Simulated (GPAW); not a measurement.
## 1T-SnTe2 monolayer in an electric field

Wanted: the out-of-plane polarisability of 1T-SnTe2 monolayer.

Main program and level: GPAW 26.7.0; GPAW, PAW setups; layer in a repeated cell with vacuum, relaxation of atoms and in-plane cell, in the first sound run; inputs show where later runs differ.

This is a report of a sequence of runs, with most program output left out.

## (1) Starting point

The cell holds 3 atoms: 2 Te and 1 Sn. Its edges and angles: a = 3.785 Å, b = 3.785 Å, c = 19.002 Å, α = 90.0°, β = 90.0°, γ = 120.0°. Vacuum lies along c.

## (2) Relaxation

Forces are removed first; all later runs use this geometry.

run.py

```python
import json
import numpy as np
from ase import Atoms
from ase.filters import FrechetCellFilter
from ase.optimize import BFGS
from gpaw import GPAW, PW

slab = Atoms(
    ['Te', 'Sn', 'Te'],
    positions=[
        [1.89228, 1.09251, 8.00000],
        [0.00000, 0.00000, 9.50117],
        [-0.00000, 2.18501, 11.00235]],
    cell=[[3.78455, 0.0, 0.0], [-1.89228, 3.27752, 0.0], [0.0, 0.0, 19.0023]],
    pbc=[True, True, True])

slab.calc = GPAW(mode=PW(600), xc='PBE', kpts={'size': (9, 9, 1), 'gamma': True},
                 occupations={'name': 'fermi-dirac', 'width': 0.05}, nbands='200%',
                 convergence={'density': 1e-05}, maxiter=200,
                 symmetry={'tolerance': 1e-3}, txt='slab.txt')
result = {}
# The in-plane cell is free; stress needs a cell that repeats along all three vectors
path = []
opt = BFGS(FrechetCellFilter(slab, mask=[1, 1, 0, 0, 0, 1]), maxstep=0.2)
opt.attach(lambda: path.append((slab.get_potential_energy(), slab.positions.tolist(), slab.get_forces().tolist())))
result['relaxed'] = bool(opt.run(fmax=0.02, steps=45))
result['path'] = path
result['cell'] = slab.cell.tolist()
print('in-plane lattice', slab.cell.cellpar().round(4)[[0, 1, 5]])
energy = slab.get_potential_energy()
fermi = slab.calc.get_fermi_level()
v = slab.calc.get_electrostatic_potential().mean((0, 1)) - fermi
n = slab.calc.get_pseudo_density().mean((0, 1))
L = slab.cell[2, 2]
z = np.arange(len(v)) * L / len(v)
low, high = slab.positions[:, 2].min(), slab.positions[:, 2].max()
below, above = np.interp([low - 5.8, high + 5.8], z, v)
slopes = [np.interp(x, z, np.gradient(v, z)) for x in (low - 5.8, high + 5.8)]
eps = np.array([[slab.calc.get_eigenvalues(k, s) for k in range(len(slab.calc.get_ibz_k_points()))]
                for s in range(slab.calc.get_number_of_spins())]) - fermi
top, bottom = eps[eps < 0].max(), eps[eps > 0].min()
dipole = slab.get_dipole_moment()[2]
print(f'energy {energy:.4f} eV, Fermi level {fermi:.4f} eV, dipole {dipole:.5f} e A')
print(f'potential 5.8 A off the faces, from the Fermi level: lower {below:.4f} eV, upper {above:.4f} eV')
print(f'slope of the potential there: lower {slopes[0]:.5f}, upper {slopes[1]:.5f} eV/A')
print(f'nearest levels on the mesh: {top:.4f} and {bottom:.4f} eV')
print('magnetic moment', round(slab.get_magnetic_moment(), 3))
result.update(energy=energy, fermi=fermi, dipole=dipole, below=below, above=above, slopes=slopes, edges=[top, bottom],
              z=z.tolist(), v=v.tolist(), n=n.tolist(), positions=slab.positions.tolist(),
              forces=slab.get_forces(apply_constraint=False).tolist(), moments=slab.get_magnetic_moments().tolist())
json.dump(result, open('result.json', 'w'))
```

Command:

```console
OMP_NUM_THREADS=1 OPENBLAS_NUM_THREADS=1 python run.py
```

Run time: 5.5 min. Hardware: 1 thread of Arm Neoverse V2, shared host; peak memory 0.46 GiB.

Numbers from this step:

| Quantity | Value |
| --- | --- |
| dipole along the normal | -3.20e-5 e·Å |
| levels nearest the Fermi level on the mesh | -0.02730, 0.03091 eV from the Fermi level |

The electrostatic potential energy of an electron (without an applied field's), less the Fermi level, planar mean by z:

```tsv
z (Å)	electrostatic potential energy of an electron (without an applied field's), less the Fermi level, planar mean (eV)
0.0	5.13
0.5	5.13
1.0	5.13
1.5	5.13
2.0	5.13
2.5	5.13
3.0	5.13
3.5	5.13
4.0	5.13
4.5	5.13
5.0	5.11
5.5	5.03
6.0	4.72
6.5	3.47
7.0	-1.13
7.5	-11.6
8.0	-10.8
8.5	-3.12
9.0	-5.87
9.5	-12.2
10.0	-5.91
10.5	-3.10
11.0	-10.8
11.5	-11.6
12.0	-1.17
12.5	3.45
13.0	4.71
13.5	5.03
14.0	5.11
14.5	5.13
15.0	5.13
15.5	5.13
16.0	5.13
16.5	5.13
17.0	5.13
17.5	5.13
18.0	5.13
18.5	5.13
```

The pseudo valence density, planar mean oscillates, so the rows of the table below give means over windows of 1 Å about each position, cut where the curve ends. Its maxima inside the range that stand out by 2 % of the span (Å: e/Å³): 7.2: 0.224, 9.5: 0.993, 11.8: 0.224. Its minima: 7.7: 0.0849, 11.3: 0.0849.

Table of pseudo valence density, planar mean by z; means over each step:

z (Å), pseudo valence density, planar mean (e/Å³) and a bar:
```
        4      0.000 
        5      0.002 
        6      0.024 #
        7      0.159 #########
        8      0.191 ###########
        9      0.508 ##############################
       10      0.509 ##############################
       11      0.191 ###########
       12      0.160 #########
       13      0.024 #
       14      0.002 
       15      0.000
```

The relaxation lowered the energy of the cell by 2.21 eV (energies extrapolated to zero smearing; the optimiser's log prints free energies). The largest force left on a free atom is 0.0082 eV/Å.

## (3) Plane waves, PBE

With the geometry fixed, the planar mean of the potential gives the vacuum level on each side.

This step: GPAW, PAW setups; slab in vacuum (GPAW 26.7.0).

The cell differs from the one that the last finished run ended in (c 19.002 → 19.570 Å).

run.py, as its differences from that of step 2:

```diff
@@ -3,4 +3,2 @@
 from ase import Atoms
-from ase.filters import FrechetCellFilter
-from ase.optimize import BFGS
 from gpaw import GPAW, PW
@@ -10,21 +8,14 @@
     positions=[
-        [1.89228, 1.09251, 8.00000],
-        [0.00000, 0.00000, 9.50117],
-        [-0.00000, 2.18501, 11.00235]],
-    cell=[[3.78455, 0.0, 0.0], [-1.89228, 3.27752, 0.0], [0.0, 0.0, 19.0023]],
-    pbc=[True, True, True])
+        [2.05937, 1.18898, 8.00000],
+        [-0.00000, 0.00000, 9.78509],
+        [0.00000, 2.37795, 11.57018]],
+    cell=[[4.11874, 0.0, 0.0], [-2.05937, 3.56693, 0.0], [0.0, 0.0, 19.5702]],
+    pbc=[True, True, False])
 
-slab.calc = GPAW(mode=PW(600), xc='PBE', kpts={'size': (9, 9, 1), 'gamma': True},
+slab.calc = GPAW(mode=PW(400), xc='PBE', kpts={'size': (9, 9, 1), 'gamma': True},
                  occupations={'name': 'fermi-dirac', 'width': 0.05}, nbands='200%',
                  convergence={'density': 1e-05}, maxiter=200,
+                 poissonsolver={'dipolelayer': 'xy'},
                  symmetry={'tolerance': 1e-3}, txt='slab.txt')
 result = {}
-# The in-plane cell is free; stress needs a cell that repeats along all three vectors
-path = []
-opt = BFGS(FrechetCellFilter(slab, mask=[1, 1, 0, 0, 0, 1]), maxstep=0.2)
-opt.attach(lambda: path.append((slab.get_potential_energy(), slab.positions.tolist(), slab.get_forces().tolist())))
-result['relaxed'] = bool(opt.run(fmax=0.02, steps=45))
-result['path'] = path
-result['cell'] = slab.cell.tolist()
-print('in-plane lattice', slab.cell.cellpar().round(4)[[0, 1, 5]])
 energy = slab.get_potential_energy()
```

Run time: 21 s. Hardware: 1 thread; peak memory 0.22 GiB.

This step gave:

| Item | Value |
| --- | --- |
| dipole along the normal | -7.51e-4 e·Å |
| levels nearest the Fermi level on the mesh | -0.02684, 0.03130 eV from the Fermi level |
| upper work function | 5.134 eV |
| lower work function | 5.131 eV |

Electrostatic potential energy of an electron (without an applied field's), less the Fermi level, planar mean against z:

z (Å), electrostatic potential energy of an electron (without an applied field's), less the Fermi level, planar mean (eV) and a bar from the least value:
```
      0.0        5.1 ##############################
      0.5        5.1 ##############################
      1.0        5.1 ##############################
      1.5        5.1 ##############################
      2.0        5.1 ##############################
      2.5        5.1 ##############################
      3.0        5.1 ##############################
      3.5        5.1 ##############################
      4.0        5.1 ##############################
      4.5        5.1 ##############################
      5.0        5.1 ##############################
      5.5        5.1 ##############################
      6.0        4.9 ##############################
      6.5        4.4 #############################
      7.0        2.1 #########################
      7.5       -5.2 ##############
      8.0      -13.9 
      8.5       -6.6 ###########
      9.0       -3.0 #################
      9.5       -9.5 #######
     10.0      -10.5 #####
     10.5       -3.3 #################
     11.0       -5.4 #############
     11.5      -13.8 
     12.0       -6.8 ###########
     12.5        1.5 ########################
     13.0        4.2 #############################
     13.5        4.9 ##############################
     14.0        5.1 ##############################
     14.5        5.1 ##############################
     15.0        5.1 ##############################
     15.5        5.1 ##############################
     16.0        5.1 ##############################
     16.5        5.1 ##############################
     17.0        5.1 ##############################
     17.5        5.1 ##############################
     18.0        5.1 ##############################
     18.5        5.1 ##############################
     19.0        5.1 ##############################
```

The pseudo valence density, planar mean oscillates, so the rows of the table below give means over windows of 1 Å about each position, cut where the curve ends. Its maxima inside the range that stand out by 2 % of the span (Å: e/Å³): 7.5: 0.221, 9.8: 0.993, 12.0: 0.221. Its minima: 8.0: 0.0843, 11.6: 0.0843.

Pseudo valence density, planar mean against z; means over each step:

z (Å), pseudo valence density, planar mean (e/Å³) and a bar:
```
        4      0.000 
        5      0.001 
        6      0.011 #
        7      0.121 #####
        8      0.167 ########
        9      0.349 ################
       10      0.666 ##############################
       11      0.238 ###########
       12      0.163 #######
       13      0.051 ##
       14      0.004 
       15      0.000 
       16      0.000
```

The potential is flat to 1.9e-5 eV/Å where it is read, so the vacuum is wide enough.

## (4) Field on

A uniform field along the normal polarises the slab; the atoms stay fixed, so this is the electronic response alone.

run.py, as its differences from that of step 3:

```diff
@@ -4,2 +4,3 @@
 from gpaw import GPAW, PW
+from gpaw.external import ConstantElectricField
 
@@ -18,2 +19,3 @@
                  poissonsolver={'dipolelayer': 'xy'},
+                 external=ConstantElectricField(-0.2, [0, 0, 1]),
                  symmetry={'tolerance': 1e-3}, txt='slab.txt')
```

Run time: 63 s. Hardware: 1 thread; peak memory 0.32 GiB.

Numbers from this step:

```
dipole along the normal                                         : -0.09979 e·Å
levels nearest the Fermi level on the mesh                      : -0.02677, 0.03130 eV from the Fermi level
potential below the slab, the applied field's own ramp left out : 4.522 eV from the Fermi level
potential above the slab, the applied field's own ramp left out : 5.751 eV from the Fermi level
```

The electrostatic potential energy of an electron (without an applied field's), less the Fermi level, planar mean by z:

```tsv
z (Å)	electrostatic potential energy of an electron (without an applied field's), less the Fermi level, planar mean (eV)
0.0	5.14
0.5	4.52
1.0	4.52
1.5	4.52
2.0	4.52
2.5	4.52
3.0	4.52
3.5	4.52
4.0	4.52
4.5	4.52
5.0	4.51
5.5	4.48
6.0	4.35
6.5	3.80
7.0	1.61
7.5	-5.68
8.0	-14.2
8.5	-6.84
9.0	-3.13
9.5	-9.52
10.0	-10.5
10.5	-3.21
11.0	-5.15
11.5	-13.4
12.0	-6.39
12.5	2.02
13.0	4.77
13.5	5.50
14.0	5.69
14.5	5.73
15.0	5.75
15.5	5.75
16.0	5.75
16.5	5.75
17.0	5.75
17.5	5.75
18.0	5.75
18.5	5.75
19.0	5.75
```

The dipole is now -0.0998 e Å, against -7.5e-4 in the run without a field.

## (5) Field on

run.py, as its differences from that of step 4:

```diff
@@ -19,3 +19,3 @@
                  poissonsolver={'dipolelayer': 'xy'},
-                 external=ConstantElectricField(-0.2, [0, 0, 1]),
+                 external=ConstantElectricField(-0.1, [0, 0, 1]),
                  symmetry={'tolerance': 1e-3}, txt='slab.txt')
```

It took 63 s on 1 thread; peak memory 0.32 GiB.

This step gave:

```
dipole along the normal                                         : -0.04988 e·Å
levels nearest the Fermi level on the mesh                      : -0.02682, 0.03130 eV from the Fermi level
potential below the slab, the applied field's own ramp left out : 4.826 eV from the Fermi level
potential above the slab, the applied field's own ramp left out : 5.441 eV from the Fermi level
```

Electrostatic potential energy of an electron (without an applied field's), less the Fermi level, planar mean against z:

```tsv
z (Å)	electrostatic potential energy of an electron (without an applied field's), less the Fermi level, planar mean (eV)
0.0	5.13
0.5	4.83
1.0	4.83
1.5	4.83
2.0	4.83
2.5	4.83
3.0	4.83
3.5	4.83
4.0	4.83
4.5	4.82
5.0	4.82
5.5	4.78
6.0	4.64
6.5	4.08
7.0	1.87
7.5	-5.46
8.0	-14.0
8.5	-6.72
9.0	-3.05
9.5	-9.49
10.0	-10.5
10.5	-3.28
11.0	-5.27
11.5	-13.6
12.0	-6.60
12.5	1.76
13.0	4.48
13.5	5.20
14.0	5.38
14.5	5.43
15.0	5.44
15.5	5.44
16.0	5.44
16.5	5.44
17.0	5.44
17.5	5.44
18.0	5.44
18.5	5.44
19.0	5.44
```

The dipole is now -0.0499 e Å, against -7.5e-4 in the run without a field.

## (6) In a field

run.py, as its differences from that of step 5:

```diff
@@ -19,3 +19,3 @@
                  poissonsolver={'dipolelayer': 'xy'},
-                 external=ConstantElectricField(-0.1, [0, 0, 1]),
+                 external=ConstantElectricField(-0.05, [0, 0, 1]),
                  symmetry={'tolerance': 1e-3}, txt='slab.txt')
```

Elapsed: 67 s, on 1 thread; peak memory 0.32 GiB.

## (7) Field on

run.py, as its differences from that of step 6:

```diff
@@ -19,3 +19,3 @@
                  poissonsolver={'dipolelayer': 'xy'},
-                 external=ConstantElectricField(-0.05, [0, 0, 1]),
+                 external=ConstantElectricField(0.05, [0, 0, 1]),
                  symmetry={'tolerance': 1e-3}, txt='slab.txt')
```

Wall time 68 s (1 thread); peak memory 0.32 GiB.

## (8) In a field

run.py, as its differences from that of step 7:

```diff
@@ -19,3 +19,3 @@
                  poissonsolver={'dipolelayer': 'xy'},
-                 external=ConstantElectricField(0.05, [0, 0, 1]),
+                 external=ConstantElectricField(0.1, [0, 0, 1]),
                  symmetry={'tolerance': 1e-3}, txt='slab.txt')
```

Wall time 63 s (1 thread); peak memory 0.32 GiB.

Table of electrostatic potential energy of an electron (without an applied field's), less the Fermi level, planar mean by z:

```tsv
z (Å)	electrostatic potential energy of an electron (without an applied field's), less the Fermi level, planar mean (eV)
0	5.13
1	5.44
2	5.44
3	5.44
4	5.44
5	5.43
6	5.24
7	2.39
8	-13.7
9	-2.90
10	-10.6
11	-5.50
12	-7.03
13	3.92
14	4.77
15	4.82
16	4.83
17	4.83
18	4.83
19	4.83
```

The dipole is now 0.0499 e Å, against -7.5e-4 in the run without a field.

## (9) Field on

run.py, as its differences from that of step 8:

```diff
@@ -19,3 +19,3 @@
                  poissonsolver={'dipolelayer': 'xy'},
-                 external=ConstantElectricField(0.1, [0, 0, 1]),
+                 external=ConstantElectricField(0.2, [0, 0, 1]),
                  symmetry={'tolerance': 1e-3}, txt='slab.txt')
```

The job ended after 63 s (1 thread; peak memory 0.32 GiB).

The dipole is now 0.0998 e Å, against -7.5e-4 in the run without a field.

## (10) Field on

run.py, as its differences from that of step 9:

```diff
@@ -19,3 +19,3 @@
                  poissonsolver={'dipolelayer': 'xy'},
-                 external=ConstantElectricField(0.2, [0, 0, 1]),
+                 external=ConstantElectricField(0.3, [0, 0, 1]),
                  symmetry={'tolerance': 1e-3}, txt='slab.txt')
```

It took 63 s on 1 thread; peak memory 0.32 GiB.

The dipole is now 0.150 e Å, against -7.5e-4 in the run without a field.

## (11) The series

The members are put on one axis.

This step: induced dipole against applied field (GPAW 26.7.0).

Dipole along the normal against field:

```tsv
field (V/Å)	dipole along the normal (e·Å)
-0.200	-0.0998
-0.100	-0.0499
-0.050	-0.0249
0.000	-7.5e-4
0.050	0.0249
0.100	0.0499
0.200	0.0998
0.300	0.150
```

## (12) A changed run

One more run, with changed settings.

This step: GPAW, PAW setups; slab in vacuum (GPAW 26.7.0).

run.py, as its differences from that of step 10:

```diff
@@ -4,3 +4,2 @@
 from gpaw import GPAW, PW
-from gpaw.external import ConstantElectricField
 
@@ -15,7 +14,6 @@
 
-slab.calc = GPAW(mode=PW(400), xc='PBE', kpts={'size': (9, 9, 1), 'gamma': True},
+slab.calc = GPAW(mode=PW(60), xc='PBE', kpts={'size': (9, 9, 1), 'gamma': True},
                  occupations={'name': 'fermi-dirac', 'width': 0.05}, nbands='200%',
-                 convergence={'density': 1e-05}, maxiter=200,
+                 convergence={'density': 1e-05}, maxiter=75,
                  poissonsolver={'dipolelayer': 'xy'},
-                 external=ConstantElectricField(0.3, [0, 0, 1]),
                  symmetry={'tolerance': 1e-3}, txt='slab.txt')
```

The job ended after 6.5 s (1 thread; peak memory 0.12 GiB).

The run finished. A setting was moved off its sound value on purpose, so it serves as a test and not as the result.

The fault put into the input: a cutoff far too low (ecut = 60).

## (13) Summary of results

```yaml
work_function_both_faces: 5.13 eV
dipole_along_the_normal: -7.5e-4 e Å, near the numerical noise
induced_dipole_per_field: 0.499 e Å per V/Å
out_of_plane_polarisability_per_area_alpha_eps_0_a: 6.15 Å
```

In words: The field induces 0.499 e Å per V/Å, a polarisable thickness α/(ε0 A) of 6.15 Å beside 3.57 Å between the outermost nuclei. A perfect conductor would give the distance between its two image planes; a dielectric of thickness t gives t(1 - 1/ε). The induced dipole is linear in the field over this range. The starting lattice was a guess from atomic radii; the relaxation moved it by 9 %. The small printed dipole stands for a step of 9.3 meV from the lower to the upper face, and the probes find 2.9 meV; values this small are near the numerical noise of both. The layer's cell and atoms come from the relaxation; spin-orbit coupling and temperature are left out.

[Logs are printed without paths, hosts, clocks, repeated set-up lines and the standing remarks that a program may print on its own settings, such as how far it seeks lower states.]

[Hosts, paths, dates, database ids (printed as entryN), source tags and the programs' standing remarks are cut or masked in the printed files.]
